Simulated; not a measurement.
Geometry (Å), basis def2-TZVPD:
```xyz
5

Ge    -0.08027    -0.03823     0.48886
O      0.56375    -1.28177    -0.83361
H      1.22471    -0.78926    -1.33355
O     -0.30119     1.40681    -0.76538
H     -0.75649     1.01226    -1.51798
```

Output of a run of the program:

```
Functional definition: revPBE
integrals: 0.06 GiB planned
843 factors; their error is unknown
mean field: 0.59 GiB planned
mean field evaluation 1: about -60641.0032 eV, gradient 2.6e1 eV
mean field evaluation 2: about -60632.4803 eV, gradient 5.7e1 eV
mean field evaluation 4: about -60642.7384 eV, gradient 1.1e0 eV
mean field evaluation 8: about -60642.7397 eV, gradient 2.4e-2 eV
mean field evaluation 16: about -60642.7291 eV, gradient 4.8e-5 eV
mean field evaluation 32: about -60642.7291 eV, gradient 2.0e-4 eV
mean field -60642.72913847 eV, -2228.5791907206 hartree, gradient 2.8e-5 eV, S^2 0.754190; 4 other end points of the search recorded, 0 dependent functions left out
the calculation of the forces begins
reference -60642.72918747 eV, -2228.5791925213 hartree; 26, 25 occupied and 126, 127 virtual orbitals, 843 factors
Total energy: -60642.72918747 eV, -2228.5791925213 hartree
Atom 0 at    -0.080271    -0.038231     0.488857 Å, force    -0.041377    -0.019706     0.251988 eV/Å
Atom 1 at     0.563752    -1.281767    -0.833609 Å, force    -0.236081    -0.441148     0.112205 eV/Å
Atom 2 at     1.224714    -0.789262    -1.333549 Å, force     0.334870     0.231844    -0.242514 eV/Å
Atom 3 at    -0.301195     1.406814    -0.765378 Å, force     0.177122     0.413068     0.246857 eV/Å
Atom 4 at    -0.756487     1.012263    -1.517980 Å, force    -0.234534    -0.184058    -0.368537 eV/Å
Dipole moment:     0.032144     0.015309    -0.195758 e Å
```

**Question.** Write an input that produces this run.

**Answer.** One answer among several that fit: 
Input for the program:
```yaml
crystal:
  periodic: [false, false, false]
  atoms:
    - {symbol: Ge, position_ang: [-0.08027135, -0.03823055, 0.48885693]}
    - {symbol: O, position_ang: [0.56375199, -1.28176673, -0.83360902]}
    - {symbol: H, position_ang: [1.22471382, -0.78926245, -1.33354929]}
    - {symbol: O, position_ang: [-0.30119500, 1.40681380, -0.76537753]}
    - {symbol: H, position_ang: [-0.75648660, 1.01226333, -1.51798018]}
basis:
  gaussian:
    orbitals: def2-TZVPD
hamiltonian:
  xc: {name: revPBE}
total_charge: -1
magnetization: {spin_polarized: true, initial_magnetization: 1}
output: {forces: true}
```
